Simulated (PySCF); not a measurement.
Gas-phase reaction: 2 SiCl4 + O2 → 2 SiOCl2 + 4 Cl

Computed with PySCF and rigid-rotor harmonic-oscillator thermochemistry at 1 bar. † marks an energy on the PBE0/def2-TZVP geometry and frequencies; other levels use their own. MP2 and CCSD(T) freeze the core. 6-31G* has spherical d functions here. Open shells (unrestricted): O2 (multiplicity 3), Cl (multiplicity 2, electronic degeneracy 6); the rest are closed-shell singlets. Spin-orbit splitting is ignored; it lowers the true energy and changes the entropy of Cl. SiOCl2: computed as isolated molecules; such fragments, hydroxides, amides, oligomers or adducts are transient or little studied in the gas. MP2 isn't extrapolated to the basis-set limit; its ΔH°(298 K) is 880.1 kJ in def2-SVP and 905.7 kJ in def2-TZVPP. CCSD(T) isn't extrapolated to the basis-set limit; its ΔH°(298 K) is 853.5 kJ in def2-SVP and 860.2 kJ in def2-TZVPP. The harmonic model lacks anharmonicity and excited electronic states, which grow with temperature; levels with a mode under 35 cm⁻¹ are left out.

ΔH° and ΔS° at 298 K: CCSD(T)/def2-SVP† 854 kJ, 407 J/K; HF/6-31G* 673 kJ, 411 J/K; HF/def2-TZVP† 689 kJ, 407 J/K; MP2/def2-SVP† 880 kJ, 407 J/K; PBE/def2-TZVP† 936 kJ, 407 J/K; PBE0/def2-QZVP† 935 kJ, 407 J/K.

**Question.** With the heat capacities included, give log10 K (1 bar) at 600, 800, 1000, 1400, 1800 K from CCSD(T)/def2-SVP†, HF/6-31G*, HF/def2-TZVP†, MP2/def2-SVP†, PBE/def2-TZVP†, PBE0/def2-QZVP†.

**Answer.** 
| T (K) | CCSD(T)/def2-SVP† | HF/6-31G* | HF/def2-TZVP† | MP2/def2-SVP† | PBE/def2-TZVP† | PBE0/def2-QZVP† |
|---|---|---|---|---|---|---|
| 600 | -53.0 | -37.1 | -38.7 | -55.3 | -60.2 | -60.1 |
| 800 | -34.4 | -22.5 | -23.7 | -36.2 | -39.8 | -39.8 |
| 1000 | -23.3 | -13.7 | -14.7 | -24.7 | -27.6 | -27.6 |
| 1400 | -10.6 | -3.7 | -4.5 | -11.6 | -13.7 | -13.7 |
| 1800 | -3.6 | 1.9 | 1.2 | -4.3 | -5.9 | -5.9 |
